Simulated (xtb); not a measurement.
Si(H)(F)(vinyl)(NH2) (C2H6FNSi), SMILES C=C[SiH](N)F. All values are semi-empirical tight-binding results from xtb (GFN2-xTB unless named), good for trends rather than for accurate numbers. Geometry: GFN2-xTB. The structure was generated by enumeration, and PubChem lists no compound with its InChIKey, so it may never have been made. The values are those of a single conformer.

Optimised geometry:

```xyz
11

Si     0.3893    -0.2318     0.4554
N      1.9006     0.4029    -0.0439
F     -0.0221    -1.5854    -0.3441
C     -0.9279     1.0514     0.0861
C     -2.0605     0.7988    -0.5516
H      0.5063    -0.6740     1.8347
H      2.7387    -0.1404     0.0775
H      1.9707     0.9771    -0.8674
H     -0.7448     2.0593     0.4363
H     -2.2922    -0.1883    -0.9173
H     -2.8037     1.5588    -0.7425
```
Charge 0, spin multiplicity 1.

Computed properties:
| Quantity | Value |
|---|---|
| orbital gap | 4.48 eV |
| dipole moment | 1.74 D |
| zero-point energy | 48.7 kcal/mol |
| G − E(el) at 298.15 K (modified RRHO) | 29.0 kcal/mol |
| static polarisability (D4 model) | 66.1 bohr³ |
| solvation energy, GFN2-xTB/ALPB(water) | -3.0 kcal/mol |
| solvation energy, GFN2-xTB/ALPB(dmso) | -5.8 kcal/mol |

Give the atomic charges and the Wiberg bond orders between heavy atoms. (The exact figures need the calculation; the answer reports its results.)

charges (e) Si1 0.56, N2 -0.41, F3 -0.29, C4 -0.13, C5 -0.07, H6 -0.07, H7 0.15, H8 0.16, H9 0.03, H10 0.04, H11 0.03. Bond orders Si1–N2 1.14, Si1–F3 1.04, Si1–C4 0.89, C4–C5 2.00.
